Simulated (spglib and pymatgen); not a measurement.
Space group P3₂ (No. 145); a = b = 13.3872 Å, c = 9.4697 Å, α = β = 90.00°, γ = 120.00°

| atom | site | symmetry | x | y | z |
|---|---|---|---|---|---|
| Cs | 3a | 1 | 0.2152 | 0.7805 | 0.1354 |
| Cs | 3a | 1 | 0.2208 | 0.1199 | 0.4954 |
| Cs | 3a | 1 | 0.5560 | 0.4506 | 0.1430 |
| Hg | 3a | 1 | 0.5543 | 0.1090 | 0.3116 |
| Hg | 3a | 1 | 0.2256 | 0.4459 | 0.3151 |
| Hg | 3a | 1 | 0.2245 | 0.1118 | 0.9777 |
| Cl | 3a | 1 | 0.7223 | 0.1056 | 0.4730 |
| Cl | 3a | 1 | 0.0643 | 0.2848 | 0.4953 |
| Cl | 3a | 1 | 0.4111 | 0.4736 | 0.4650 |
| Cl | 3a | 1 | 0.6846 | 0.2626 | 0.1585 |
| Cl | 3a | 1 | 0.0130 | 0.4140 | 0.1369 |
| Cl | 3a | 1 | 0.2170 | 0.3040 | 0.1529 |
| Cl | 3a | 1 | 0.0588 | 0.1005 | 0.8613 |
| Cl | 3a | 1 | 0.3588 | 0.1248 | 0.1559 |
| Cl | 3a | 1 | 0.3908 | 0.6152 | 0.0855 |

**Question.** Compute the powder pattern for neutron radiation (λ = 1.5401 Å).

**Answer.** Simulated powder pattern, neutron, λ = 1.5401 Å (kinematic, ideal powder, no thermal factors, coherent scattering alone; the 30 strongest lines at most, above 1 %, up to 2θ = 90°):

```
2θ (°)  d (Å)  I/Imax (%)                        hkl
------  -----  ----------  -------------------------
16.20   5.466          60     (2 -1 -1 1)+(1 1 -2 1)
22.98   3.865          20      (3 0 -3 0)+(1 1 -2 2)
28.24   3.157         7.6                     (0003)
28.25   3.156          27     (2 2 -4 1)+(4 -2 -2 1)
29.30   3.045         6.4      (1 3 -4 1)+(3 1 -4 1)
32.73   2.733         100     (4 -2 -2 2)+(2 2 -4 2)
36.72   2.445          19      (3 0 -3 3)+(0 3 -3 3)
36.73   2.444          21    (5 -4 -1 1)+(5 -1 -4 1)
40.38   2.231          11      (4 1 -5 2)+(1 4 -5 2)
46.96   1.933          42     (2 2 -4 4)+(4 -2 -2 4)
46.97   1.932          43                 (6 0 -6 0)
47.65   1.906         6.6      (3 1 -4 4)+(1 3 -4 4)
50.01   1.822          22     (6 -3 -3 3)+(3 3 -6 3)
52.60   1.738         7.3      (1 5 -6 3)+(5 1 -6 3)
52.91   1.729         8.1    (5 -1 -4 4)+(5 -4 -1 4)
52.92   1.728         8.8    (7 -5 -2 2)+(7 -2 -5 2)
55.72   1.648         8.8     (8 -4 -4 1)+(6 0 -6 3)
58.41   1.578         8.3                     (0006)
58.43   1.578          27     (4 4 -8 2)+(8 -4 -4 2)
61.05   1.516         8.3      (1 4 -5 5)+(4 1 -5 5)
61.06   1.516         8.8    (8 -1 -7 1)+(8 -7 -1 1)
63.62   1.461         7.6      (2 5 -7 4)+(5 2 -7 4)
63.63   1.461          11      (6 3 -9 0)+(3 6 -9 0)
68.60   1.366          16     (8 -4 -4 4)+(4 4 -8 4)
71.03   1.326          12     (5 5 -10 1)+(3 6 -9 3)
78.10   1.222          21      (6 0 -6 6)+(0 6 -6 6)
78.12   1.222          27  (10 -2 -8 2)+(10 -8 -2 2)
87.27   1.116          10     (4 -2 -2 8)+(2 2 -4 8)
87.29   1.116          19    (8 2 -10 4)+(2 8 -10 4)
87.30   1.116        10.0                (6 6 -12 0)
```

The structure is the DFT-relaxed one (GGA, GGA+U or r2SCAN) of Materials Project entry mp-29845. Worked out with spglib and pymatgen to 0.01 Å.
